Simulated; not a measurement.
**Unnamed-code run on SiNi (Fm-3m, 2 atoms in the cell): self-consistent single point**

Method: LDA (PW92), default PAW files made with PBE (plane waves; the unnamed code).

Input as run:

Input for the unnamed code:
```yaml
# SiNi
crystal:
  lattice:
    - [0.000000, 2.475790, 2.475790]
    - [2.475790, 0.000000, 2.475790]
    - [2.475790, 2.475790, 0.000000]
  atoms:
    - { symbol: Si, position: [0.000000, 0.000000, 0.000000] }
    - { symbol: Ni, position: [0.500000, 0.500000, 0.500000], spin: 2.0 }
basis:
  ecutwfc: 420.0
kpoints:
  mp_grid:
    grid: [9, 9, 9]
hamiltonian:
  xc: lda
  pseudopotentials:
    kind: paw
magnetization:
  spin_polarized: true
scf:
  occupations:
    method: methfessel_paxton
    width: 0.05
output:
  forces: true
  eigenvalues: true
  stress: true
```

Log, with long lists cut:

```
WARN dft: RAYON_NUM_THREADS=1 ignored (pool sized by the plan → 1); use --threads N
Pseudopotentials: kind: paw
Pseudopotential: Si, paw, valence charge 4
Pseudopotential: Ni, paw, valence charge 18
Crystal: 2 atoms, lattice volume = 30.351 Å³
Basis set: ecut = 420 eV, 609 PW (Γ)
Bands: 16, of which v1, the nominal top of the filled ones, is band 11 counted from 1 (10 counted from 0)
Symmetry: 48 space group operations
Space group: Fm-3m (ITA 225), of the structure as read, at distance tolerance 3.1e-5 Å
Magnetic group: BNS 225.116 (UNI 1618), of the structure as read, at distance tolerance 3.1e-5 Å
k-points: 35 of 729
PAW frozen core: Si, regenerated for the run's functional, and the local potential with it
PAW frozen core: Ni, regenerated for the run's functional, and the local potential with it
Initial density: superposition of atomic densities (chi_scale 0.1, normalization cell)
Starting moments: Σ|m| = 2 μB on 1 of 2 sites
Initial wavefunctions: pseudopotential atomic-orbital guess
Eigensolver: davidson
Functional: x = slater, c = lda
iter 1 solved again at ethr=5.66e-4 eV; its pass at ethr=3.10e-3 eV (dr2=1.24e-1 eV) is discarded
SCF iter   1: F=—  HF=-6380.752435 eV  |F-HF|=—  |Δ(HF+E_count)|=         —  Δρ=1.52e-1 (↑1.52e-1 ↓1.38e-1)  dr2=1.25e-1  dr2_m=5.79e0  M=0.267 μB ∫|m|=0.304 μB  β_m=0.30  ethr=5.66e-4  ⟨swp⟩=1.0  Hψ=7141  notcnv=0
Mixer restart at iter 1: flushing history
all-band conjugate gradients solve this SCF's bands
preconditioner: auto → Kerker (q_TF=auto, 2.586 Å⁻¹)
spin=Collinear: Kerker preconditioning applied to the charge; magnetization (m = ρ↑ − ρ↓) channel mixes plain (no charge-response kernel on spin).
SCF iter   2: F=—  HF=-6380.774015 eV  |F-HF|=—  |Δ(HF+E_count)|=   2.16e-2  Δρ=1.22e-1 (↑8.99e-2 ↓1.22e-1)  dr2=4.15e-1  dr2_m=3.08e0  M=0.247 μB ∫|m|=0.254 μB  β_m=0.65  ethr=5.66e-4  ⟨swp⟩=2.0  Hψ=1631  notcnv=0
preconditioner: auto → none
   [... lines left out ...]
SCF iter  11: F=—  HF=-6381.705094 eV  |F-HF|=—  |Δ(HF+E_count)|=   7.77e-7  S|Δr|=    0.00e0  Δρ=2.52e-6 (↑2.33e-6 ↓2.52e-6)  dr2=7.42e-10  dr2_m=9.62e-10  M=-0.000 μB ∫|m|=0.000 μB  β_m=0.52  ethr=4.55e-10  ⟨swp⟩=7.2  Hψ=5754  notcnv=0
SCF iter  12: F=—  HF=-6381.705094 eV  |F-HF|=—  |Δ(HF+E_count)|=  2.64e-11  S|Δr|=    0.00e0  Δρ=1.51e-6 (↑1.51e-6 ↓1.31e-6)  dr2=6.91e-11  dr2_m=5.42e-10  M=-0.000 μB ∫|m|=0.000 μB  β_m=0.76  ethr=3.37e-12  ⟨swp⟩=2.0  Hψ=2178  notcnv=0
SCF iter  13: F=—  HF=-6381.705094 eV  |F-HF|=—  |Δ(HF+E_count)|=  1.35e-10  S|Δr|=    0.00e0  Δρ=6.62e-7 (↑1.37e-7 ↓6.62e-7)  dr2=5.70e-11  dr2_m=4.31e-11  M=-0.000 μB ∫|m|=0.000 μB  β_m=0.88  ethr=1.00e-12  ⟨swp⟩=2.0  Hψ=1983  notcnv=0
SCF iter  14: F=-6381.705094 eV  HF=-6381.705094 eV  |F-HF|=0.00e0  |Δ(HF+E_count)|=    0.00e0  S|Δr|=    0.00e0  Δρ=6.55e-8 (↑6.55e-8 ↓6.18e-8)  dr2=3.47e-12  dr2_m=2.12e-13  M=0.000 μB ∫|m|=0.000 μB  ethr=1.00e-12  ⟨swp⟩=2.0  Hψ=1876  notcnv=0
SCF 1 converged in 14 iterations: F = -6381.705094 eV  dr2 = 3.47e-12
WARN: the starting moments were not kept: the SCF closed with an absolute magnetisation of 3.0e-7 μB, where they sum to 2 μB in size (1 site) …
Stability not checked (fill_not_monotonic)
SCF converged after 14 iterations
Magnetization: 0.0000 μB (11.0000 up, 11.0000 down)
Absolute magnetization: 0.0000 μB (∫|ρ↑−ρ↓|, with the PAW one-centre terms)
Spin contamination: 0.0000 ħ² per cell (⟨S²⟩ above its minimum at these occupations)
Per-site moments (μB) at R_I (Å): [(4.9445421643056934e-8, 1.021263375), (1.512188853507079e-7, 1.021263375)]
Free energy (F): -6381.705094 eV
Harris-Foulkes:  -6381.705094 eV  (|F-HF|=0.00e0)
Internal energy: -6381.704849 eV  (E = F + TS)
E sigma→0 (E₀):  -6381.705033 eV
Entropy (-TS):   -0.000245 eV (-0.123 meV/atom)
Fermi energy:    10.421203 eV
--- Per-component energies (eV) ---
  E_band       = -394.874191
  E_kinetic    = 322.306783
  E_local      = -4679.438237  (includes V_loc(G=0)·N_el)
  E_nonlocal   = 667.901787
  E_hartree    = 1991.951166
  E_xc         = -137.745388
  E_vxc        = -154.493128  (∫ρ·V_xc dr)
  E_paw        = -2052.385465  (= ΣΔE_a)
  E_vpaw       = -535.054060  (= ΣTr[D̂ρ^β])
  E_aug_tail   = 0.000490  (compensation charges beyond the density's cutoff)
  E_ewald      = -2494.814438
  E_core_change = 0.518451  (= ΣΔE_core)
  E_smearing   = -0.000245  (= −TS)
   [... lines left out ...]
--- Forces (eV/Å), atoms counted from 1 ---
  atom   1  Si    -0.00000000     0.00000000    -0.00000000
  atom   2  Ni     0.00000000    -0.00000000    -0.00000000
  max |Σ_I F_I| component: 1.24e-28 eV/Å
--- Stress (GPa, compression-positive) ---
      -20.809816      -0.000000      -0.000000
        0.000000     -20.809816       0.000000
        0.000000       0.000000     -20.809816
  P = ⅓ Tr σ = -20.8098 GPa (-208.098 kbar)
  The stress holds the Pulay correction. Without it, at fixed plane waves, as pw.x and ABINIT print it: P = -20.8628 GPa
--- Band table (eV; the first three rows and the last of 70) ---
  k-point 0 ↑: bands = ["-91.7911", "-52.6281", "-52.6281", "-52.6281", "-0.5152", "8.4309", "8.4309", "8.4889", "8.4889", "8.4889", "13.9508", "13.9508", "13.9508", "20.1763", "20.1763", "20.1763"]
  k-point 1 ↑: bands = ["-91.7911", "-52.6284", "-52.6281", "-52.6281", "-0.2991", "8.3348", "8.3348", "8.3767", "8.5425", "8.5425", "12.8828", "14.0595", "14.0595", "19.2584", "20.2912", "20.2912"]
  k-point 2 ↑: bands = ["-91.7911", "-52.6295", "-52.6283", "-52.6283", "0.3399", "7.9025", "8.0919", "8.0919", "8.7041", "8.7041", "11.0381", "14.3478", "14.3478", "18.1063", "19.3726", "19.3726"]
  k-point 34 ↓: bands = ["-91.7909", "-52.6305", "-52.6301", "-52.6294", "3.6599", "6.5617", "7.1180", "7.6253", "9.1695", "9.3029", "9.7434", "9.8628", "10.4462", "18.0804", "19.4726", "19.6856"]
```

The run converged in 14 iterations.

The starting cell was generated: these elements placed on a structure prototype, without a prior relaxation; it need not be a known phase or ordering of this composition. The starting moments vanished: the run ended non-magnetic, which need not be the lowest state. The program warned that a starting moment was not kept. With a pressure of about -21 GPa the cell is away from its equilibrium volume at this level. The unnamed code's pressure includes its estimate of the finite-basis (Pulay) stress.
